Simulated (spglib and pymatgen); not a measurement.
**Dy(Fe2Si)2 structure problem**

Consider the following.

```xyz
14
Lattice="7.0955 0.0000 0.0000 0.0000 7.0955 0.0000 0.0000 0.0000 3.7435" Properties=species:S:1:pos:R:3 pbc="T T T"
Dy     3.5477     3.5477     1.8717
Dy     0.0000     0.0000     0.0000
Fe     4.5889     6.4915     1.8717
Fe     2.5066     0.6040     1.8717
Fe     4.1517     1.0412     0.0000
Fe     2.9438     6.0543     0.0000
Fe     1.0412     4.1517     0.0000
Fe     6.0543     2.9438     0.0000
Fe     0.6040     2.5066     1.8717
Fe     6.4915     4.5889     1.8717
Si     5.5402     1.5553     1.8717
Si     1.5553     5.5402     1.8717
Si     1.9924     1.9924     0.0000
Si     5.1031     5.1031     0.0000
```

Task: Find the space group, the conventional cell and the occupied Wyckoff positions.

Result: Tetragonal, point group 4/mmm, Pearson symbol tP14; the primitive cell holds 14 atoms. Sites, in one of the equivalent choices of origin:

Space group P4₂/mnm (No. 136); a = b = 7.0955 Å, c = 3.7435 Å, α = β = γ = 90.00°

```
atom  site  symmetry       x       y       z
----  ----  --------  ------  ------  ------
Dy      2a      m.mm  0.0000  0.0000  0.0000
Fe      8i       m..  0.1467  0.5851  0.0000
Si      4f      m.2m  0.2808  0.2808  0.0000
```

The structure is the DFT-relaxed one (GGA, GGA+U or r2SCAN) of Materials Project entry mp-1104283. (spglib and pymatgen; tolerance 0.01 Å.)
